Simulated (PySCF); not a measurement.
Gas-phase reaction: 2 HCHO (formaldehyde) + 5 C₃H₄ (propyne) ⇌ 4 C₄H₆ (butadiene) + CO₂

Energies from PySCF (xtb for GFN2), thermal terms from the rigid-rotor harmonic-oscillator model, ideal gas at 1 bar. 'Table' is the NASA 1993 thermochemical table (part measured, part estimated). † marks an energy on the PBE0/def2-TZVP geometry and frequencies; other levels use their own. MP2 and CCSD(T) freeze the core. All species are closed-shell singlets. MP2 isn't extrapolated to the basis-set limit; its ΔH°(298 K) is -654.6 kJ in def2-SVP and -634.0 kJ in def2-TZVPP. CCSD(T) isn't extrapolated to the basis-set limit; its ΔH°(298 K) is -685.6 kJ in def2-SVP and -659.8 kJ in def2-TZVPP. The harmonic model lacks anharmonicity and excited electronic states, which grow with temperature; levels with a mode under 35 cm⁻¹ are left out. Internal rotation in C₄H₆ (butadiene) is treated as a harmonic vibration of one conformer, which makes the entropy rough.

| level | ΔH°(298 K), kJ | minus table | ΔG°(800 K), kJ |
|---|---|---|---|
| table | -658.9 | - | -382.6 |
| BLYP/def2-TZVP† | -641.1 | 17.8 | -357.5 |
| CCSD(T)/def2-SVP† | -685.6 | -26.7 | -402.0 |
| GFN2-xTB | -631.5 | 27.4 | -346.4 |
| MP2/def2-SVP† | -654.6 | 4.3 | -371.0 |
| MP2/def2-TZVPP† | -634.0 | 24.9 | -350.3 |
| PBE/def2-SVP | -755.6 | -96.7 | -471.1 |
| PBE0/def2-TZVP | -717.4 | -58.5 | -433.8 |
| LDA/def2-TZVP† | -803.5 | -144.6 | -519.9 |
| ωB97X-V/def2-TZVP† | -677.7 | -18.8 | -394.0 |
